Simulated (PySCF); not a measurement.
Gas-phase reaction: H3SiCCH + CH3SiH3 + CCl4 ⇌ 2 SiCl2 + C4H10 (isobutane)

Energies from PySCF, thermal terms from the rigid-rotor harmonic-oscillator model, ideal gas at 1 bar. † marks an energy on the PBE0/def2-TZVP geometry and frequencies; other levels use their own. CCSD(T) freezes the core. 6-31G* has spherical d functions here. All species are closed-shell singlets. B3LYP is the form with VWN-RPA correlation. CCSD(T) isn't extrapolated to the basis-set limit. The harmonic model lacks anharmonicity and excited electronic states, which grow with temperature; levels with a mode under 35 cm⁻¹ are left out. Internal rotation in CH3SiH3, C4H10 (isobutane) is treated as a harmonic vibration of one conformer, which makes the entropy rough.

ΔH° and ΔS° at 298 K: B3LYP/6-31G* -612 kJ, 24 J/K; CCSD(T)/def2-SVP† -584 kJ, 24 J/K; HF/6-31G* -609 kJ, 28 J/K.

Problem. With the heat capacities included, give log10 K (1 bar) at 600, 800, 1000, 1400, 1600 K from B3LYP/6-31G*, CCSD(T)/def2-SVP†, HF/6-31G*.

Solution. 
```
T (K)  B3LYP/6-31G*  CCSD(T)/def2-SVP†  HF/6-31G*
-----  ------------  -----------------  ---------
600            54.2               51.8       54.2
800            40.6               38.8       40.7
1000           32.4               30.9       32.5
1400           22.9               21.9       23.1
1600           19.9               19.0       20.1
```
